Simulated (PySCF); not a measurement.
Checking a run of PySCF on MnAl (Pm-3m, 2 atoms in the cell). The aim is a self-consistent single point with DFT PBESOL, Gaussian basis gth-szv-molopt-sr, GTH pseudopotentials gth-pbe, FFT density fitting with multigrid.

Cell that was meant: a = 2.9479 Å, b = 2.9479 Å, c = 2.9479 Å, α = 90.00°, β = 90.00°, γ = 90.00°.

Part of the input:

```python
kmf.max_cycle = 60
kmf.diis_start_cycle = 5
kmf.damp = 0.5
kmf = scf.addons.smearing_(kmf, sigma=0.0918733, method='gauss')

# starting moments on the atoms
magmom = [4.0, 0.0]
```

Log, with long lists cut:

```
[INPUT] verbose = 4
[INPUT] num. atoms = 2
[INPUT] num. electrons = 18
[INPUT] charge = 0
[INPUT] spin (= nelec alpha-beta = 2S) = 32
   [... lines left out ...]
SCF conv_tol_grad = None
SCF max_cycles = 60

******** PBC SCF flags ********
N kpts = 8
Exchange divergence treatment (exxdiv) = ewald
    madelung (= occupied orbital energy shift) = 0.25466148231691926
    Total energy shift due to Ewald probe charge = -1/2 * Nelec*madelung = -2.29195334085
Smearing method = gauss
DF object = <pyscf.pbc.df.fft.FFTDF object>
number of electrons per cell  alpha = 88 beta = 56
Uniform grid, mesh = [39 39 39]
Set gradient conv threshold to 3.16228e-05
nelec by numeric integration = [11.00062689  6.99937311]
init E= -105.606078844432
    sigma = 0.0918733  Optimized mu = 0.931822942555  entropy = 0.909849489678
nelec by numeric integration = [9.551764 8.448236]
    Total E(T) = -102.424544133782  Free energy = -102.508135008902  E0 = -102.466339571342
cycle= 1 E= -102.424544133782  delta_E= 3.18  |g|= 4.85  |ddm|= 15.3
    sigma = 0.0918733  Optimized mu = 0.268612610558  entropy = 0.861219572096
nelec by numeric integration = [9.268013 8.731987]
    Total E(T) = -102.259953972491  Free energy = -102.339077056604  E0 = -102.299515514548
   [... lines left out ...]
cycle= 17 E= -105.859639384223  delta_E= 3.65e-09  |g|= 1.78e-09  |ddm|= 5.06e-07
    sigma = 0.0918733  Optimized mu = 0.555457335356  entropy = 2.02298790801
nelec by numeric integration = [9. 9.]
    Total E(T) = -105.859639384224  Free energy = -106.045497959193  E0 = -105.952568671709
cycle= 18 E= -105.859639384224  delta_E= -8.95e-13  |g|= 1.28e-09  |ddm|= 4.92e-08
    sigma = 0.0918733  Optimized mu = 0.555457335623  entropy = 2.02298790736
nelec by numeric integration = [9. 9.]
    Total E(T) = -105.859639384284  Free energy = -106.045497959193  E0 = -105.952568671739
Extra cycle  E= -105.859639384284  delta_E= -6e-11  |g|= 2.63e-09  |ddm|= 1.65e-08
converged SCF energy = -105.859639384284
electrons per cell = 18.000000
highest filled level = 0.533503 Ha, lowest empty level = 0.556944 Ha
Mulliken spin moments: [-0.  0.]
```

Question: Can these results be used? Check the input.

Answer: The run is not sound. The fault is a smearing width that is far too large. A width of many tenths of an electronvolt moves electrons far across the Fermi level or the gap, and the free energy and its derivatives carry a large smearing term. To fix it, use a width small against the gap or band features. The run converged in 18 iterations without an error; against the sound input the free energy drops by 1.49 eV/atom.

An input that runs soundly differs in these lines (not the only fix; some lines may just follow from the change or write a value another way):
```diff
-kmf = scf.addons.smearing_(kmf, sigma=0.0918733, method='gauss')
+kmf = scf.addons.smearing_(kmf, sigma=0.00367493, method='gauss')
```

With that input, the run converged in 28 iterations: free energy E − TS -2882.6580 eV; Fermi level (on the code's own zero) 14.69 eV; size of the cell's spin moment 0.00 μB (DFT PBESOL, Gaussian basis gth-szv-molopt-sr, GTH pseudopotentials gth-pbe, FFT density fitting with multigrid).

On the sound input: the starting cell comes from a database of computed structures (which also holds hypothetical and non-ambient phases and stackings), without a prior relaxation at this level. The starting moments vanished: the run ended non-magnetic, which need not be the lowest state. Values carry the incompleteness of an atom-centred basis. The mesh is very coarse (it stands for a supercell whose shortest vector is 6 Å): a converged loop gives no converged values here.

These are the values that this program gave, and no reference: the SCF passed through a lower energy than it ended on, so a lower state may exist.
